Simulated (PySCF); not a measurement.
Constitutional and geometric isomers with formula CH5B3. Isolated molecules, 0 K electronic values unless said otherwise. One relaxed conformer stands for each flexible species; it need not be the lowest. Strings in code marks are SMILES.

The S1 excitation (TDA) from two functionals at the same geometries (CAM-B3LYP-D3(BJ)/def2-TZVP), both in PySCF: PBE-D3(BJ)/def2-TZVP and TPSSh-D3(BJ)/def2-TZVP. Excitations are Tamm–Dancoff values on a coarser integration grid. The basis has no diffuse functions, so Rydberg states are missing or too high.

| species | PBE-D3(BJ)/def2-TZVP (eV) | TPSSh-D3(BJ)/def2-TZVP (eV) |
|---|---|---|
| `B=BBC` | 0.42 | 0.48 |
| `BB1BC1` | 3.76 | 3.96 |
| `C=BBB` | 3.37 | 3.81 |

Over these rows, drawn at random from the members with no instability flagged (it was tested for open shells, ions and some series alone), PBE minus TPSSh-D3(BJ): mean -0.23 eV, from -0.43 eV to -0.06 eV.
